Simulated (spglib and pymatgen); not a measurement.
## DySi2Ni in Cmcm

Space group Cmcm (No. 63); a = 3.9870 Å, b = 16.3264 Å, c = 3.9439 Å, α = β = γ = 90.00°

```csv
atom,site,symmetry,x,y,z
Dy,4c,m2m,0.0000,0.1060,0.7500
Si,4c,m2m,0.0000,0.2499,0.2500
Si,4c,m2m,0.0000,0.5404,0.2500
Ni,4c,m2m,0.0000,0.6778,0.2500
```

Problem. List all atoms of the conventional cell.

Solution. 16 atoms, in fractional coordinates:

```csv
atom,x,y,z
Dy,0.0000,0.1060,0.7500
Dy,0.0000,0.8940,0.2500
Dy,0.5000,0.3940,0.2500
Dy,0.5000,0.6060,0.7500
Si,0.0000,0.2500,0.2500
Si,0.0000,0.7500,0.7500
Si,0.5000,0.2500,0.7500
Si,0.5000,0.7500,0.2500
Si,0.0000,0.4596,0.7500
Si,0.0000,0.5404,0.2500
Si,0.5000,0.0404,0.2500
Si,0.5000,0.9596,0.7500
Ni,0.0000,0.3222,0.7500
Ni,0.0000,0.6778,0.2500
Ni,0.5000,0.1778,0.2500
Ni,0.5000,0.8222,0.7500
```

Structure: Materials Project mp-4171, relaxed with DFT. (spglib and pymatgen; tolerance 0.01 Å.)
